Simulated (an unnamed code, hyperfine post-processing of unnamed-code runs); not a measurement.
# A contact shift by hand: 7Li in Li2CrPO4F

A spin-polarised calculation (DFT, PBEsol+U, plane-wave PAW, default files (PAW set soft_2), collinear spin, scalar-relativistic; the unnamed code) with all Cr moments parallel (S = 2 each) puts a spin density ρ↑ − ρ↓ of 0.004153 e/Å³, counted along the moments, at one Li nucleus (4 Cr through links of 90 to 94° (2), 103° (1), 113° (1) and 122° (1)). Take g = 2, spin-only moments and Θ = 0 K (a pure Curie law); γ/2π of 7Li is 16.5483 MHz/T.

**Task.** Find the contact field, the hyperfine constant and the contact shift at 330 K and 400 K, supposing that the crystal is a paramagnet with these local moments at both.

1. A spin density ρ_s carries a moment density μB ρ_s, and the contact field is B_c = (2μ₀/3) μB ρ_s. For 1 e/Å³ that is 7.769 T, so B_c = 0.03226 T.

2. With H = A S·I summed over the ions, A = γB_c/(2πS) = 16.5483 × 0.03226 / 2 = 0.267 MHz.

3. In a field B0 the paramagnet reaches only a fraction of saturation, M/M_sat = g μB (S + 1) B0 / [3 k_B (T − Θ)]. At 330 K this is 4.0710e-03 per tesla, or 0.957 % at 2.35 T.

4. The shift is that fraction of B_c over B0, so B0 drops out: δ = 0.03226 × 4.0710e-03 × 10⁶ = 131 ppm at 330 K.

5. At 400 K it scales by (330 − Θ)/(400 − Θ) = 0.825, to 108 ppm.

6. The sign says that the spin at the nucleus is parallel to the Cr moments, as where half-filled orbitals delocalise onto the site. Over this level and the 2 others of the session's ladder with the same moment and an open gap (any hybrids aside), the field runs from 0.0317 to 0.0614 T. Orbital and pseudocontact parts are not included.

Wall times in the study that this comes from, which may hold more runs than are used here (unnamed code, Li2CrPO4F, 18 atoms), all on 4 threads of Arm Neoverse V1, shared host:

| run | level | k-mesh | cutoff | runs | wall time |
| --- | --- | --- | --- | --- | --- |
| relaxation of atoms and fields at the nuclei | PBEsol+U, spin-polarised | 4×4×3 | 420 eV | 1 | 3.3 min |
| SCF and fields at the nuclei | PBEsol+U, spin-polarised | 5×5×4 | 420 eV | 3 | 95 s to 2 min each |
| SCF and fields at the nuclei | PBEsol, spin-polarised | 5×5×4 | 420 eV | 1 | 92 s |
| SCF and fields at the nuclei | r2SCAN, spin-polarised | 5×5×4 | 500 eV | 1 | 2.5 min |

[Hosts, paths, dates, database ids (printed as entryN), source tags and the programs' standing remarks are cut or masked in the printed files.]
